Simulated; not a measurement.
Worked example: self-consistent single point of Mg₂ZnO₃ (P1, 6 atoms in the cell) in the unnamed code.

Level of theory: HSE06 (plane waves, PAW; the unnamed code).

```
Mg2ZnO3
1.0
    3.03300     0.00000     0.00000
   -1.51650     2.62665     0.00000
    0.00000     0.00000     7.40332
Mg Zn O
2 1 3
Direct
  0.33453   0.69425   0.66257
  0.68778   0.34603   0.34076
  0.99738   0.98112   0.99393
  0.33558   0.65889   0.16883
  0.63927   0.30254   0.82950
  0.00545   0.01717   0.50441
```

Reference input (self-consistent single point, DFT, HSE06, plane waves, default PAW files): basis.ecutwfc = 420 eV; kpoints.mp_grid.grid = 5 5 2; hamiltonian.xc = hse06; hamiltonian.pseudopotentials = {kind: paw}, with the files named one by one; scf.occupations.method = fermi_dirac; scf.occupations.width = 0.05 eV. This run's input differs from it in these lines:

```diff
@@ -23,2 +23,3 @@
   occupations: { method: fermi_dirac, width: 0.05 eV }
+  exx: { singularity: none }
 output:
```

The program printed (abridged):

```
   [... inner SCF lines left out ...]
SCF 1 stopped early in 2 iterations: F = -8874.712223 eV  dr2 = 3.21e-4
Functional: x = pbe(κ = 0.804, μ = 0.2195149727645171) + 0.25 (exact − pbe) at short range (hse, ω = 0.20786987370883472 Å⁻¹), c = pbe(β = 0.06672455060314922); HSE06 as pw.x's `hse` composes it (authors' and Libxc's form: `xc: wpbeh`)
Exchange kernel: α = 0.2500, screened, ω = 0.2079 Å⁻¹ (finite q→0 limit …
   [... lines left out ...]
hybrid outer 2: dexx = +1.202e-6 eV, tail = 4.67e-8 eV, Δε = 4.59e-3 eV (about 1.38e-4 eV left of the loop's levels), ΔF = 7.07e-3 eV/Å (tail 1.19e-3)
Exchange kernel: α = 0.2500, screened, ω = 0.2079 Å⁻¹ (finite q→0 limit …
SCF 4 converged in 2 iterations: F = -8874.981307 eV  dr2 = 5.94e-10
hybrid outer 3: dexx = +8.656e-10 eV, tail = 1.34e-9 eV, Δε = 8.48e-5 eV (about 2.28e-5 eV left of the loop's levels), ΔF = 1.35e-4 eV/Å (tail 1.23e-4)
hybrid SCF converged: 3 outer / 14 inner (+2 warm-up), last move |dexx| = 8.66e-10 eV, tail = 1.34e-9 eV
Stability not checked (fock_operator)
Free energy (F): -8874.981307 eV
Frozen-core exchange: fock
Internal energy: -8874.981307 eV  (E = F + TS)
E sigma→0 (E₀):  -8874.981307 eV
Fermi energy:    9.619022 eV
--- Forces (eV/Å), atoms counted from 1 ---
  atom   1  Mg     0.14113092    -0.51550409     0.57037820
  atom   2  Mg    -0.21461826    -0.05400531    -1.14725275
  atom   3  Zn    -0.11877847     0.02310907     0.65185621
  atom   4  O      0.03769166     0.08924929     0.50523577
  atom   5  O      0.11876735     0.52601172    -0.36624298
  atom   6  O      0.03580534    -0.06886388    -0.21397238
--- Stress (GPa, compression-positive) ---
       -5.996454       0.064226       0.396281
        0.064226      -5.640507       0.595689
        0.396281       0.595690      -5.395078
  P = ⅓ Tr σ = -5.6773 GPa (-56.773 kbar)
  The stress holds the Pulay correction. Without it, at fixed plane waves, as pw.x and ABINIT print it: P = -6.2208 GPa
```

The run converged, with 16 iterations in all over 4 SCF loops. Against the reference run the pressure hardly changes (-5.67 to -5.68 GPa), the largest force stays at 1.168 eV/Å and the gap on the mesh stays at 4.418 eV.

The starting cell comes from a database of computed structures (which also holds hypothetical and non-ambient phases and stackings), without a prior relaxation at this level. Its atoms were displaced at random from the sites of space group no. 164. With a pressure of about -6 GPa the cell is away from its equilibrium volume at this level. Forces in this geometry exceed 1 eV/Å. The unnamed code's pressure includes its estimate of the finite-basis (Pulay) stress. Without the estimate this run gives -6.22 GPa.

Cost on one core of a shared machine: roughly 90 s.

Keys are those of the unnamed code.
